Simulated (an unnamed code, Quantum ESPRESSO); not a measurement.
A Quantum ESPRESSO input for a self-consistent single point of CaP2Ru2 (P1, 5 atoms in the cell) (DFT, PBEsol, plane waves, GBRV 1.5 ultrasoft (PBESOL) pseudopotentials):

```fortran
&CONTROL
   calculation = 'scf',
   prefix = 'ca(pru)2',
   outdir = './tmp/',
   pseudo_dir = './',
   tprnfor = .true.,
   tstress = .true.,
/
&SYSTEM
   ibrav = 0,
   nat = 5,
   ntyp = 3,
   ecutwfc = 40,
   ecutrho = 320,
   occupations = 'smearing',
   smearing = 'fd',
   degauss = 0.0073499,
/
&ELECTRONS
   conv_thr = 1.0d-10,
   mixing_beta = 0.3,
/
ATOMIC_SPECIES
Ca    40.0780  ca_pbesol_v1.uspp.F.UPF
P     30.9738  p_pbesol_v1.5.uspp.F.UPF
Ru   101.0700  ru_pbesol_v1.2.uspp.F.UPF
ATOMIC_POSITIONS {angstrom}
Ca    0.0106000687    0.0762521071   -0.0785004410
P    -0.0342747020   -0.0595538122    6.2915907078
P     0.0269645191    0.1056870755    3.6654965665
Ru    0.0220924127    1.9026162249    2.4925317089
Ru    1.9979197248   -0.0016995720    2.5198864942
K_POINTS {automatic}
4 4 6  0 0 0
CELL_PARAMETERS {angstrom}
  -2.0233000000     2.0233000000     4.9636700000
   2.0233000000    -2.0233000000     4.9636700000
   2.0233000000     2.0233000000    -4.9636700000
```

### Question
Translate this input to the unnamed code.

### Answer
One input that does it (others would too):

Input for the unnamed code:
```yaml
crystal:
  lattice:
    - [-2.023300, 2.023300, 4.963670]
    - [2.023300, -2.023300, 4.963670]
    - [2.023300, 2.023300, -4.963670]
  atoms:
    - { symbol: Ca, position: [0.010936, -0.005288, 0.021463] }
    - { symbol: P, position: [0.619047, 0.625294, -0.023187] }
    - { symbol: P, position: [0.395350, 0.375896, 0.032781] }
    - { symbol: Ru, position: [0.721254, 0.256537, 0.475636] }
    - { symbol: Ru, position: [0.253413, 0.747561, 0.493308] }
kpoints:
  mp_grid:
    grid: [4, 4, 6]
hamiltonian:
  xc: pbesol
  pseudopotentials:
    paw: { folder: ./paw }
    kind: paw
scf:
  occupations:
    method: fermi_dirac
    width: 0.1 eV
output:
  forces: true
  eigenvalues: true
  stress: true
```

Basis, cutoffs, solver keys and any potentials are the target program's own. This input uses DFT, PBEsol, plane waves, PAW files made with PBE.

The starting cell comes from a database of computed structures (which also holds hypothetical and non-ambient phases and stackings), without a prior relaxation at this level. Its atoms were displaced at random from the sites of space group no. 139.
